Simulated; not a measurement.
One start relaxed at several levels (unnamed code in def2-SVP with def2 ECPs; PBE unrestricted, r2SCAN unrestricted, PBE0 unrestricted): [C6H18SbSi2]+, multiplicity 1.

```xyz
27

C     -1.9614     1.3970     0.5895
Si    -2.1735    -0.4123    -0.0288
C     -3.4298    -0.5925    -1.4220
C     -2.5417    -1.6129     1.4640
Sb     0.0476    -1.4475    -1.1018
Si     2.2253     0.1029    -0.2669
C      3.4627    -0.2158    -1.6723
C      2.6813    -0.6988     1.3954
C      1.7135     1.9113    -0.1607
H     -2.8713     1.8166     0.9625
H     -1.2173     1.4882     1.4324
H     -1.5788     2.0314    -0.2244
H     -3.6571    -1.5882    -1.6284
H     -3.0341    -0.0499    -2.3035
H     -4.3471    -0.1042    -1.2097
H     -1.7995    -1.4910     2.2207
H     -3.5089    -1.4114     1.8917
H     -2.4968    -2.5984     1.1020
H      3.1416     0.1963    -2.5958
H      3.5677    -1.3170    -1.8036
H      4.4140     0.1583    -1.4392
H      2.8501    -1.7428     1.3004
H      3.5738    -0.2460     1.7974
H      1.9092    -0.4948     2.1776
H      1.2851     2.2759    -1.0764
H      2.6317     2.5158    -0.0781
H      1.1138     2.1300     0.6781
```
Charge +1, spin multiplicity 1.

Bonds are judged by distance (1.2 times the sum of covalent radii, 1.32 for bridging hydrogen, 1.5 where pieces are held stiffly; atoms across a flat four-ring of two O, N, S or halogen bridges, and doubly bridged s-block atoms, are not joined).

The multiplicity alone is fixed; the levels may sit in different spatial states.

```csv
level,first stationary point,lowering from it (kcal/mol),final structure,point group,C–Si bonds (Å),Sb–Si bonds (Å),C–H bonds (Å),lowest mode (cm⁻¹),"rough cost (core-s, shared machine)"
PBE,very flat minimum (lowest mode 19 cm⁻¹; its symmetry is not resolved),0.0,same bonds,C2,1.880 to 1.895,2.659,1.108 to 1.113,19,4000
r2SCAN,very flat minimum (lowest mode 20 cm⁻¹; its symmetry is not resolved),0.0,same bonds,C2,1.865 to 1.875,2.653,1.101 to 1.106,20,6000
PBE0,very flat minimum (lowest mode 20 cm⁻¹; its symmetry is not resolved),0.0,same bonds,C2,___,___,___,20,8000
```

Q: Estimate the withheld PBE0 entries.

A: 
- PBE0, C–Si bonds (Å): 1.867 to 1.876
- PBE0, Sb–Si bonds (Å): 2.651 to 2.652
- PBE0, C–H bonds (Å): 1.100 to 1.105

Spin–orbit coupling is left out, which matters for heavy atoms.
PBE: At this level the state lies 2.09 kcal/mol above the end found at multiplicity 3.
PBE: With <S²> = 0.51, this M_S = 0 solution mixes singlet and triplet and is not a pure singlet.
r2SCAN: At this level the state lies 3.97 kcal/mol above the end found at multiplicity 3.
r2SCAN: With <S²> = 0.76, this M_S = 0 solution mixes singlet and triplet and is not a pure singlet.
PBE0: At this level the state lies 3.48 kcal/mol above the end found at multiplicity 3.
PBE0: With <S²> = 0.63, this M_S = 0 solution mixes singlet and triplet and is not a pure singlet.
